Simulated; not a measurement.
Related cells compared by their density of states at the Fermi level.

Cell A: a slab of AlV2C (P6₃/mmc) cut along (0001), 13 atoms, hexagonal cell of 2.91 Å (7.3 Å²), symmetry P-3m1 within 0.02 Å, 19.7 Å thick under 16 Å of vacuum, in-plane vectors held at the crystal's; planes from bottom to top: Al | V | C | V | Al | V | C | V | Al | V | C | V | Al; all atoms within 0.5 Å of the crystal's sites, in a cell too small to show a reconstruction; the host is a cell whose start was taken from, or built on, an entry of a structure database, and that this text hasn't matched to a measured one; spin state with PBE: no moments, k-point mesh 14×14×1.
```
CELL_PARAMETERS angstrom
      2.90617     0.00000     0.00000
     -1.45309     2.51682     0.00000
      0.00000     0.00000    35.70871
ATOMIC_POSITIONS crystal
  Al 0.33333 0.66667 0.22421
  Al 0.66667 0.33333 0.40802
  V  0.33333 0.66667 0.34740
  V  0.66667 0.33333 0.28467
  V  0.33333 0.66667 0.46867
  C  0.00000 0.00000 0.31608
  Al 0.33333 0.66667 0.59198
  Al 0.66667 0.33333 0.77579
  V  0.33333 0.66667 0.71533
  V  0.66667 0.33333 0.65260
  V  0.66667 0.33333 0.53133
  C  0.00000 0.00000 0.50000
  C  0.00000 0.00000 0.68392
```

Cell B: AlV2C (P6₃/mmc), 8 atoms in the cell, the relaxed perfect crystal repeated, atoms not moved again; this is a cell whose start was taken from, or built on, an entry of a structure database, and that this text hasn't matched to a measured one; spin state with PBE: no moments, k-point mesh 14×14×3 on the run's own vectors.

All numbers come from an electronic-structure code, plane waves with PAW, the program's default PAW set, cutoff 420 eV, 500 eV for r2SCAN. The structures are at rest with PBE, within the held lattices; other levels are single points on them. Neutral cells; Fermi-Dirac smearing of at most 0.10 eV in the solids, energies taken to zero width. The lattices are those relaxed with PBE, so at other levels the solids can be strained, which adds to the spread. Larger cells are relaxed on a coarser mesh till forces fall under 0.03 eV/Å, which some starts already meet. The structures are the rest points that the relaxations reached, not proven lowest. Values are for these cell sizes. A dispersion term ran beside these levels; it doesn't touch the electrons. Both spins, broadened by a Gaussian of 0.2 eV on the run's mesh.

Q: Give the density of states at the Fermi level (states/eV per atom) at the level PBE, cell by cell.

A: 
```csv
system,PBE
A,0.63
B,0.58
```

With PBE the value of A exceeds that of B by 0.05 states/eV per atom.

Q: Does the picture change with the functional?

A: 
```csv
system,r2SCAN
A,0.61
B,0.56
```

With r2SCAN the value of A exceeds that of B by 0.05 states/eV per atom.
